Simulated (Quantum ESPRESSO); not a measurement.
Field gradients of KZnClF₂ from the PAW reconstruction of the field gradient on a scalar-relativistic PBE ground state (a modified build of Quantum ESPRESSO, JTH datasets), 25 Ha, k-mesh 6×6×6 through Γ:

```xyz
5
Lattice="4.8370 0.0000 0.0000 0.0000 4.2271 0.0000 0.0000 0.0000 4.2271" Properties=species:S:1:pos:R:3 pbc="T T T"
K      0.0000     0.0000     0.0000
Zn     2.4185     2.1136     2.1136
Cl     0.0000     2.1136     2.1136
F      2.4185     0.0000     2.1136
F      2.4185     2.1136     0.0000
```
The cell was made here from a computed Materials Project entry: one of 3 F replaced by Cl, cell and atoms relaxed (PBE without dispersion, pw.x of Quantum ESPRESSO, symmetry kept). The parent is KZnF3 in Pm-3m; whether this form has been observed was not checked. The swapped cell is a model, not a known phase. Stability against distortions was not tested.

Vzz is the sum of three terms, each taken along its main axis: the smooth valence density, the ions (nucleus and frozen core) with the augmentation charges of all other spheres, and the all-electron minus smooth density in the atom's own sphere. The split hangs on the datasets.  Cores are frozen. Against all-electron runs on small test molecules, this scheme's |Vzz| missed by +10 % on K, +4 % on Zn, −3 to −9 % on Cl, −6 to +4 % (−29 % in KF) on F.

```tsv
site	smooth valence density	ions and other spheres	own sphere	Vzz (a.u.)
K (atom 1)	0.050	-0.043	?	?
Zn (atom 2)	0.043	-0.047	?	?
Cl (atom 3)	-0.011	0.111	?	?
F (atoms 4, 5)	-0.042	0.247	?	?
```

Q: What belongs in the gaps?

A: 
- K (atom 1), own sphere: 0.126
- K (atom 1), Vzz (a.u.): 0.133
- Zn (atom 2), own sphere: 0.131
- Zn (atom 2), Vzz (a.u.): 0.127
- Cl (atom 3), own sphere: 1.231
- Cl (atom 3), Vzz (a.u.): 1.332
- F (atoms 4, 5), own sphere: 1.009
- F (atoms 4, 5), Vzz (a.u.): 1.214
